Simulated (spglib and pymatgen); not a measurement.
Space group P2₁/c (No. 14); a = 7.284 Å, b = 5.087 Å, c = 10.253 Å, α = γ = 90.00°, β = 90.43°

```json
[
 {"atom": "Na", "site": "4e", "symmetry": "1", "x": "0.0009", "y": "0.7072", "z": "0.3915"},
 {"atom": "Na", "site": "4e", "symmetry": "1", "x": "0.2618", "y": "0.1813", "z": "0.3611"},
 {"atom": "Be", "site": "4e", "symmetry": "1", "x": "0.4995", "y": "0.1565", "z": "0.0871"},
 {"atom": "Ge", "site": "4e", "symmetry": "1", "x": "0.2797", "y": "0.6555", "z": "0.1594"},
 {"atom": "O", "site": "4e", "symmetry": "1", "x": "0.5466", "y": "0.3321", "z": "0.4263"},
 {"atom": "O", "site": "4e", "symmetry": "1", "x": "0.3135", "y": "0.3142", "z": "0.1254"},
 {"atom": "O", "site": "4e", "symmetry": "1", "x": "0.6846", "y": "0.2167", "z": "0.1706"},
 {"atom": "O", "site": "4e", "symmetry": "1", "x": "0.0520", "y": "0.7378", "z": "0.1219"}
]
```

Q: Decompose the zone-centre vibrations into irreducible representations and say which are IR or Raman active.

A: Point group 2/m, 32 atoms in the primitive cell, 96 modes. Γ = 24Ag + 24Bg + 24Au + 24Bu. Acoustic: Au + 2Bu. IR active: 23Au + 22Bu. Raman active: 24Ag + 24Bg. Silent: none. (Labels as in phonopy's character tables, standard setting.)

Coordinates from mp-18197 of the Materials Project (computed, not measured). Worked out with spglib and pymatgen to 0.01 Å.
